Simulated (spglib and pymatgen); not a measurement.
Simulated powder pattern, Co Kα, λ = 1.79026 Å (kinematic, ideal powder, no thermal factors, no anomalous dispersion; the 14 strongest lines at most, above 1 %, up to 2θ = 90°):

```
2θ (°)  I/Imax (%)
------  ----------
28.08          100
28.58           50
31.97           34
32.02           75
42.79           20
43.40           32
47.09           10
47.69           20
54.39           13
54.62           10
55.26           12
57.00          9.9
58.04          8.4
66.95           10
```

Q: To which candidate does the pattern belong?
(A) MgH2SeO5, C2/c (No. 15), a = 7.0391 Å, b = 8.2414 Å, c = 7.7828 Å, α = γ = 90.00°, β = 116.16°
(B) Cs3H(SeO4)2, C2/c (No. 15), a = 16.4841 Å, b = 6.5018 Å, c = 11.2409 Å, α = γ = 90.00°, β = 101.85°
(C) CsH3(SeO3)2, P1 (No. 1), a = 5.9566 Å, b = 6.7307 Å, c = 9.5225 Å, α = 92.15°, β = 105.61°, γ = 91.49°
(D) NiH2SeO5, C2/c (No. 15), a = 6.8791 Å, b = 8.0380 Å, c = 7.4939 Å, α = γ = 90.00°, β = 117.22°

A: B, Cs3H(SeO4)2, C2/c (No. 15), a = 16.4841 Å, b = 6.5018 Å, c = 11.2409 Å, α = γ = 90.00°, β = 101.85°

Other candidates: CsH3(SeO3)2, DFT-relaxed, Materials Project mp-1228884; MgH2SeO5, DFT-relaxed, Materials Project mp-23966; NiH2SeO5, DFT-relaxed, Materials Project mp-23968.

Coordinates from mp-1192732 of the Materials Project (computed, not measured). (spglib and pymatgen; tolerance 0.01 Å.)
